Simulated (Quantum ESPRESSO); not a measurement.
# ScAl3N4 (Pm-3m): modes at Γ and the response to a field

Which modes does ScAl3N4 (Pm-3m) have at the zone centre?

Program: Quantum ESPRESSO 7.5. Level of theory: DFT LDA, scalar-relativistic, plane waves, GBRV ultrasoft pseudopotentials. Results are calculated unless marked as measured.

The structure was built from a prototype and need not be the compound's stable phase.

**1. Starting point**

It takes space group Pm-3m (No. 221, cubic). The conventional cell has a = 4.163 Å, b = 4.163 Å, c = 4.163 Å, α = 90.00°, β = 90.00°, γ = 90.00°. Al has 6 N at 2.08 Å nearest. Nearest to Sc lie 6 N at 2.08 Å. Nearest to N lie 4 Al at 2.08 Å and 2 Sc at 2.08 Å. Nearest to N lie 6 Al at 2.08 Å. Farther neighbours and most contacts between anions are not listed.

**2. A first look**

A cheap run with smearing and empty bands tells whether the crystal has a gap, which decides between fixed occupations and smearing later on.

File probe.in:

```
&CONTROL
  calculation = 'scf'
  prefix      = 'x'
  outdir      = './tmp'
  pseudo_dir  = './pseudo'
  tprnfor     = .true.
  tstress     = .true.
  verbosity   = 'high'
/
&SYSTEM
  ibrav       = 1
  celldm(1)   = 7.86598499
  nat         = 8
  ntyp        = 3
  ecutwfc     = 50.0
  ecutrho     = 300.0
  occupations = 'smearing'
  smearing    = 'gaussian'
  degauss     = 0.01
/
&ELECTRONS
  conv_thr         = 1.0d-07
  mixing_beta      = 0.7
  electron_maxstep = 100
/
ATOMIC_SPECIES
 Al     26.9815  Al.upf
 Sc     44.9559  Sc.upf
 N      14.0070  N.upf
ATOMIC_POSITIONS crystal
 Al     0.000000000   0.000000000   0.500000000
 Al     0.000000000   0.500000000   0.000000000
 Al     0.500000000   0.000000000   0.000000000
 Sc     0.500000000   0.500000000   0.500000000
 N      0.500000000   0.500000000   0.000000000
 N      0.500000000   0.000000000   0.500000000
 N      0.000000000   0.500000000   0.500000000
 N      0.000000000   0.000000000   0.000000000
K_POINTS automatic
 4 4 4 0 0 0
```

On the command line:

```bash
$ OMP_NUM_THREADS=1 mpirun -n 4 pw.x -nk 4 -in probe.in > probe.out
```

The program printed:

```text
[banners, grids, parts of the stress and lines that vanish by symmetry left out]
Program PWSCF v.7.5
     bravais-lattice index     =            1
     lattice parameter (alat)  =       7.8660  a.u.
[...]
kinetic-energy cutoff     =      50.0000  Ry
     charge density cutoff     =     300.0000  Ry
     scf convergence threshold =      1.0E-07
[...]
Exchange-correlation= SLA  PZ   NOGX NOGC
                           (   1   1   0   0   0   0   0)
[...]
48 Sym. Ops., with inversion, found
[...]
(     0          1          0      )
                  (     0          0          1      )
[...]
(  0.0000000  1.0000000  0.0000000 )
                  (  0.0000000  0.0000000  1.0000000 )
[...]
(     0         -1          0      )
                  (     0          0          1      )
[...]
End of self-consistent calculation
[...]
the Fermi energy is    12.7017 ev
!    total energy              =    -195.70488228 Ry
[...]
convergence has been achieved in  10 iterations
[...]
atom    1 type  1   force =     0.00000000    0.00000000    0.00000000
     atom    2 type  1   force =     0.00000000    0.00000000    0.00000000
     atom    3 type  1   force =     0.00000000    0.00000000    0.00000000
     atom    4 type  2   force =     0.00000000    0.00000000    0.00000000
     atom    5 type  3   force =     0.00000000    0.00000000    0.00000000
     atom    6 type  3   force =     0.00000000    0.00000000    0.00000000
     atom    7 type  3   force =     0.00000000    0.00000000    0.00000000
     atom    8 type  3   force =     0.00000000    0.00000000    0.00000000
[...]
Total force =     0.000000     Total SCF correction =     0.000000
[...]
total   stress  (Ry/bohr**3)                   (kbar)     P=      -14.33
[...]
XML data file, charge density, pseudopotentials, collected wavefunctions

   JOB DONE.
```

Run time: 6.7 s. Hardware: 4 MPI ranks of Intel Xeon at 2.70GHz, shared host; 25 s of CPU time.

Numbers from this step:

- volume per atom: 9.015 Å³
- pressure: -1.433 GPa
- gap on the k-mesh: 1.910 eV

A gap of 1.9 eV opens on this mesh, so the crystal is taken as an insulator; the start stands at -1.4 GPa.

**3. Relaxing the cell and atoms**

The relaxation runs at a cutoff a fifth above that of the response, since stress converges more slowly with the basis than frequencies do. Forces and stress are brought to rest with tight thresholds.

File relax.in:

```
&CONTROL
  calculation   = 'vc-relax'
  prefix        = 'x'
  outdir        = './tmp'
  pseudo_dir    = './pseudo'
  tprnfor       = .true.
  tstress       = .true.
  forc_conv_thr = 2.0d-05
  etot_conv_thr = 1.0d-07
  nstep         = 40
/
&SYSTEM
  ibrav       = 1
  celldm(1)   = 7.86598499
  nat         = 8
  ntyp        = 3
  ecutwfc     = 60
  ecutrho     = 360.0
  occupations = 'fixed'
  nbnd        = 22
/
&ELECTRONS
  conv_thr         = 1.0d-11
  mixing_beta      = 0.7
  electron_maxstep = 100
/
&IONS
/
&CELL
  press_conv_thr = 0.2
/
ATOMIC_SPECIES
 Al     26.9815  Al.upf
 Sc     44.9559  Sc.upf
 N      14.0070  N.upf
ATOMIC_POSITIONS crystal
 Al     0.000000000   0.000000000   0.500000000
 Al     0.000000000   0.500000000   0.000000000
 Al     0.500000000   0.000000000   0.000000000
 Sc     0.500000000   0.500000000   0.500000000
 N      0.500000000   0.500000000   0.000000000
 N      0.500000000   0.000000000   0.500000000
 N      0.000000000   0.500000000   0.500000000
 N      0.000000000   0.000000000   0.000000000
K_POINTS automatic
 6 6 6 0 0 0
```

On the command line:

```bash
$ OMP_NUM_THREADS=1 mpirun -n 4 pw.x -nk 4 -in relax.in > relax.out
```

The program printed:

```text
[banners, grids, parts of the stress and lines that vanish by symmetry left out]
[banner, memory and clock lines left out]
Program PWSCF v.7.5

[...]
kinetic-energy cutoff     =      60.0000  Ry
     charge density cutoff     =     360.0000  Ry
     scf convergence threshold =      1.0E-11
[...]
energy convergence thresh.=      1.0E-07
     force convergence thresh. =      2.0E-05
     press convergence thresh. =      2.0E-01
     Exchange-correlation= SLA  PZ   NOGX NOGC
                           (   1   1   0   0   0   0   0)
[...]
48 Sym. Ops., with inversion, found
[...]
number of k points=    20
[...]
End of self-consistent calculation
[...]
highest occupied, lowest unoccupied level (ev):    11.7181   13.6348
!    total energy              =    -195.70705068 Ry
[...]
convergence has been achieved in  17 iterations
[...]
atom    1 type  1   force =     0.00000000    0.00000000    0.00000000
     atom    2 type  1   force =     0.00000000    0.00000000    0.00000000
     atom    3 type  1   force =     0.00000000    0.00000000    0.00000000
     atom    4 type  2   force =     0.00000000    0.00000000    0.00000000
     atom    5 type  3   force =     0.00000000    0.00000000    0.00000000
     atom    6 type  3   force =     0.00000000    0.00000000    0.00000000
     atom    7 type  3   force =     0.00000000    0.00000000    0.00000000
     atom    8 type  3   force =     0.00000000    0.00000000    0.00000000
     Total force =     0.000000     Total SCF correction =     0.000000
[...]
total   stress  (Ry/bohr**3)                   (kbar)     P=      -14.35
[...]
number of bfgs steps    =   0
[...]
CELL_PARAMETERS (alat=  7.86598499)
[...]
ATOMIC_POSITIONS (crystal)
Al               0.0000000000        0.0000000000        0.5000000000
Al               0.0000000000        0.5000000000        0.0000000000
Al               0.5000000000        0.0000000000        0.0000000000
Sc               0.5000000000        0.5000000000        0.5000000000
[...]
New effective cutoffs (rho, wfc):  361.62   60.29
[...]
End of self-consistent calculation
[...]
highest occupied, lowest unoccupied level (ev):    11.8315   13.7334
!    total energy              =    -195.70717338 Ry
[...]
convergence has been achieved in  10 iterations
[...]
atom    1 type  1   force =     0.00000000    0.00000000    0.00000000
     atom    2 type  1   force =     0.00000000    0.00000000    0.00000000
     atom    3 type  1   force =     0.00000000    0.00000000    0.00000000
     atom    4 type  2   force =     0.00000000    0.00000000    0.00000000
     atom    5 type  3   force =     0.00000000    0.00000000    0.00000000
     atom    6 type  3   force =     0.00000000    0.00000000    0.00000000
[...]
Total force =     0.000000     Total SCF correction =     0.000000
[...]
total   stress  (Ry/bohr**3)                   (kbar)     P=        4.20
[...]
number of bfgs steps    =   1
[...]
CELL_PARAMETERS (alat=  7.86598499)
[...]
ATOMIC_POSITIONS (crystal)
[...]
New effective cutoffs (rho, wfc):  361.22   60.22
[...]
End of self-consistent calculation
[...]
highest occupied, lowest unoccupied level (ev):    11.8059   13.7111
!    total energy              =    -195.70718547 Ry
[...]
convergence has been achieved in  12 iterations
[...]
Total force =     0.000000     Total SCF correction =     0.000000
[...]
total   stress  (Ry/bohr**3)                   (kbar)     P=       -0.04
[...]
number of bfgs steps    =   2
[...]
small trust_radius: resetting bfgs history
[...]
CELL_PARAMETERS (alat=  7.86598499)
[...]
ATOMIC_POSITIONS (crystal)
[...]
New effective cutoffs (rho, wfc):  361.23   60.22
[...]
End of self-consistent calculation
[...]
highest occupied, lowest unoccupied level (ev):    11.8062   13.7114
!    total energy              =    -195.70718547 Ry
[...]
convergence has been achieved in   5 iterations
[...]
Total force =     0.000000     Total SCF correction =     0.000000
[...]
total   stress  (Ry/bohr**3)                   (kbar)     P=        0.01
[...]
bfgs converged in   4 scf cycles and   3 bfgs steps
[...]
End of BFGS Geometry Optimization
     Final enthalpy           =    -195.7071854658 Ry
     File ./tmp/x.bfgs deleted, as requested
[...]
CELL_PARAMETERS (alat=  7.86598499)
[...]
ATOMIC_POSITIONS (crystal)
[...]
N                0.0000000000        0.5000000000        0.5000000000
N                0.0000000000        0.0000000000        0.0000000000
[...]
Final scf calculation at the relaxed structure.
[...]
kinetic-energy cutoff     =      60.0000  Ry
     charge density cutoff     =     360.0000  Ry
     scf convergence threshold =      1.0E-13
[...]
press convergence thresh. =      2.0E-01
     Exchange-correlation= SLA  PZ   NOGX NOGC
                           (   1   1   0   0   0   0   0)
[...]
48 Sym. Ops., with inversion, found
[...]
number of k points=    20
[...]
End of self-consistent calculation
[...]
highest occupied, lowest unoccupied level (ev):    11.8062   13.7114
!    total energy              =    -195.70716536 Ry
[...]
convergence has been achieved in  21 iterations
[...]
atom    1 type  1   force =     0.00000000    0.00000000    0.00000000
     atom    2 type  1   force =     0.00000000    0.00000000    0.00000000
     atom    3 type  1   force =     0.00000000    0.00000000    0.00000000
     atom    4 type  2   force =     0.00000000    0.00000000    0.00000000
     atom    5 type  3   force =     0.00000000    0.00000000    0.00000000
     atom    6 type  3   force =     0.00000000    0.00000000    0.00000000
     atom    7 type  3   force =     0.00000000    0.00000000    0.00000000
     atom    8 type  3   force =     0.00000000    0.00000000    0.00000000
     Total force =     0.000000     Total SCF correction =     0.000000
[...]
total   stress  (Ry/bohr**3)                   (kbar)     P=       -0.03
[...]
XML data file, charge density, pseudopotentials, collected wavefunctions
```

Run time: 59 s. Hardware: 4 MPI ranks.

Relaxation path:

```tsv
step	energy less that of the first step (eV)	largest force (eV/Å)	pressure (GPa)	volume (Å³)
1	0.0000	0.0000	-1.44	72.12
2	-0.0017	0.0000	0.42	71.59
3	-0.0018	0.0000	0.00	71.71
4	-0.0018	0.0000	0.00	71.71
5	-0.0016	0.0000	0.00	71.71
```

```tsv
conventional cell, symmetrised	before	after	change
a (Å)	4.163	4.155	-0.2 %
b (Å)	4.163	4.155	-0.2 %
c (Å)	4.163	4.155	-0.2 %
volume (Å³/atom)	9.02	8.96	-0.6 %
```

Final coordinates:

```
CELL_PARAMETERS angstrom
4.15461 0.00000 0.00000
0.00000 4.15461 0.00000
0.00000 0.00000 4.15461
ATOMIC_POSITIONS crystal
Al 0.00000 0.00000 0.50000
Al 0.00000 0.50000 0.00000
Al 0.50000 0.00000 0.00000
Sc 0.50000 0.50000 0.50000
N 0.50000 0.50000 0.00000
N 0.50000 0.00000 0.50000
N 0.00000 0.50000 0.50000
N 0.00000 0.00000 0.00000
```

The last row of the table of steps is pw.x's closing run on a basis chosen anew for the final cell, so its energy can jump.

This step gave:

```
volume per atom   : 8.964 Å³
pressure          : -0.003000 GPa
gap on the k-mesh : 1.905 eV
```

The volume changes by -0.6 % from the cell with which this run began.

**4. Self-consistent run for the response**

Perturbation theory inherits every error of the wavefunctions, so the threshold is set near the limit of the arithmetic. With a gap, occupations are fixed, which also allows the response to an electric field.

File scf.in:

```
&CONTROL
  calculation = 'scf'
  prefix      = 'x'
  outdir      = './tmp'
  pseudo_dir  = './pseudo'
  tprnfor     = .true.
  tstress     = .true.
/
&SYSTEM
  ibrav       = 1
  celldm(1)   = 7.85107222
  nat         = 8
  ntyp        = 3
  ecutwfc     = 50.0
  ecutrho     = 300.0
  occupations = 'fixed'
  nbnd        = 22
/
&ELECTRONS
  conv_thr         = 1.0d-12
  mixing_beta      = 0.7
  electron_maxstep = 100
/
ATOMIC_SPECIES
 Al     26.9815  Al.upf
 Sc     44.9559  Sc.upf
 N      14.0070  N.upf
ATOMIC_POSITIONS crystal
 Al     0.000000000   0.000000000   0.500000000
 Al     0.000000000   0.500000000   0.000000000
 Al     0.500000000   0.000000000   0.000000000
 Sc     0.500000000   0.500000000   0.500000000
 N      0.500000000   0.500000000   0.000000000
 N      0.500000000   0.000000000   0.500000000
 N      0.000000000   0.500000000   0.500000000
 N      0.000000000   0.000000000   0.000000000
K_POINTS automatic
 8 8 8 0 0 0
```

On the command line:

```bash
$ OMP_NUM_THREADS=1 mpirun -n 4 pw.x -nk 4 -in scf.in > scf.out
```

The program printed:

```text
[banners, grids, parts of the stress and lines that vanish by symmetry left out]
[banner, memory and clock lines left out]
Program PWSCF v.7.5

[...]
kinetic-energy cutoff     =      50.0000  Ry
     charge density cutoff     =     300.0000  Ry
     scf convergence threshold =      1.0E-12
[...]
Exchange-correlation= SLA  PZ   NOGX NOGC
                           (   1   1   0   0   0   0   0)
[...]
48 Sym. Ops., with inversion, found
[...]
number of k points=    35
[...]
End of self-consistent calculation
[...]
highest occupied, lowest unoccupied level (ev):    11.8067   13.7118
!    total energy              =    -195.70572839 Ry
[...]
convergence has been achieved in  16 iterations
[...]
atom    1 type  1   force =     0.00000000    0.00000000    0.00000000
     atom    2 type  1   force =     0.00000000    0.00000000    0.00000000
     atom    3 type  1   force =     0.00000000    0.00000000    0.00000000
     atom    4 type  2   force =     0.00000000    0.00000000    0.00000000
     atom    5 type  3   force =     0.00000000    0.00000000    0.00000000
     atom    6 type  3   force =     0.00000000    0.00000000    0.00000000
     atom    7 type  3   force =     0.00000000    0.00000000    0.00000000
     atom    8 type  3   force =     0.00000000    0.00000000    0.00000000
     Total force =     0.000000     Total SCF correction =     0.000000
[...]
total   stress  (Ry/bohr**3)                   (kbar)     P=       -0.49
[...]
XML data file, charge density, pseudopotentials, collected wavefunctions
```

It took 17 s on 4 MPI ranks.

Read from the output:

```yaml
pressure: -0.04900 GPa
```

The cell stands at -0.049 GPa, close enough for phonons.

(Continued in part 2 of 3.)

[Host names and launcher messages were left out of these logs when they were recorded.]

[Logs are printed without paths, hosts, clocks, repeated set-up lines and the standing remarks that a program may print on its own settings, such as how far it seeks lower states.]

[Hosts, paths, dates, database ids (printed as entryN), source tags and the programs' standing remarks are cut or masked in the printed files.]
